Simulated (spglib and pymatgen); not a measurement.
# NaLu(Pd₃O₄)₂: one structure

The cell below is in an arbitrary setting: basis, origin, orientation and order of atoms are not standard.

```
CELL_PARAMETERS angstrom
      4.69695    -0.14254    -3.42841
     -6.10686    -7.80223     1.82714
     -7.72358    -2.76785    -0.59710
ATOMIC_POSITIONS crystal
  Lu 0.36501 0.87897 0.87079
  Na 0.36501 0.37897 0.87079
  O  0.83761 0.64267 0.34339
  O  0.89241 0.64267 0.87079
  O  0.83761 0.11527 0.87079
  O  0.36501 0.64267 0.34339
  O  0.36501 0.11527 0.39819
  O  0.89241 0.11527 0.39819
  O  0.36501 0.11527 0.87079
  O  0.36501 0.64267 0.87079
  Pd 0.61638 0.87897 0.37079
  Pd 0.11638 0.37897 0.12216
  Pd 0.11364 0.87897 0.37079
  Pd 0.86501 0.63034 0.11942
  Pd 0.61364 0.37897 0.61942
  Pd 0.86501 0.12760 0.62216
```

Problem. Find the space group, the conventional cell and the occupied Wyckoff positions.

Solution. Cubic, point group m-3, Pearson symbol cP16; the primitive cell holds 16 atoms. Sites, in one of the equivalent choices of origin:

Space group Pm-3 (No. 200); a = 5.817 Å, b = 5.817 Å, c = 5.817 Å, α = 90.00°, β = 90.00°, γ = 90.00°

| atom | site | symmetry | x | y | z |
|---|---|---|---|---|---|
| Na | 1b | m-3. | 0.5000 | 0.5000 | 0.5000 |
| Lu | 1a | m-3. | 0.0000 | 0.0000 | 0.0000 |
| Pd | 6g | mm2.. | 0.0000 | 0.2486 | 0.5000 |
| O | 8i | .3. | 0.2363 | 0.2363 | 0.2363 |

Structure: Materials Project mp-6533, relaxed with DFT. (spglib and pymatgen; tolerance 0.01 Å.)
